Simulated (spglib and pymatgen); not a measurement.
BaPr2FeS5: one structure

Space group I4/mcm (No. 140); a = 7.946 Å, b = 7.946 Å, c = 13.532 Å, α = 90.00°, β = 90.00°, γ = 90.00°

```csv
atom,site,symmetry,x,y,z
Ba,4a,422,0.0000,0.0000,0.2500
Pr,8h,m.2m,0.3381,0.1619,0.0000
Fe,4b,-42m,0.0000,0.5000,0.2500
S,16l,..m,0.1477,0.3523,0.1362
S,4c,4/m..,0.0000,0.0000,0.0000
```

**Question.** Which lines does a powder of this crystal give with neutron radiation (λ = 1.5401 Å)?

**Answer.** Simulated powder pattern, neutron, λ = 1.5401 Å (kinematic, ideal powder, no thermal factors, coherent scattering alone; the 30 strongest lines at most, above 1 %, up to 2θ = 90°):

```tsv
2θ (°)	I/Imax (%)	hkl
15.76	32	(110)
22.35	25	(200)
25.98	85	(202)
26.31	21	(004)
31.82	50	(220)
32.03	100	(213)
34.79	56	(204)
38.16	44	(312)
41.75	51	(224)
41.91	34	(215)
46.24	37	(206)
47.66	30	(402)
48.56	25	(330)
51.37	53	(420)
51.51	23	(413)
53.43	44	(404)
54.16	32	(008)
54.62	41	(316)
58.62	51	(424)
62.21	35	(406)
64.20	30	(228)
66.49	29	(440)
66.61	40	(523)
71.11	40	(600)
75.68	22	(338)
77.13	28	(622)
77.89	57	(428)
81.66	27	(624)
82.97	27	(2 1 11)
89.11	28	(626)
```

Coordinates from mp-10912 of the Materials Project (computed, not measured). Analysis: spglib and pymatgen, 0.01 Å.
